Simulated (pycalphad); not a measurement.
CALPHAD calculation (pycalphad, COST 507 light-alloy database (1999)), 1 atm. The database dates from 1999; later assessments differ in places, in temperatures and in the compounds included. Phase fractions are per mole of atoms.

Give the equilibrium state of Mn-2.8Al (at.%) at 617 °C.


```
T = 890.00 K, P = 101325 Pa, N = 1 mol of atoms
G = -42266 J/mol, H = 16611 J/mol, S = 66.15 J/(mol K)  (SER reference)
chemical potentials (J/mol): Mn -40104, Al -117298
phase             fraction      x(Mn)      x(Al)
CBCC_A12            0.7615     0.9762     0.0238
CUB_A13             0.2385     0.9587     0.0413
```

CBCC_A12 is α-Mn; CUB_A13 is β-Mn.
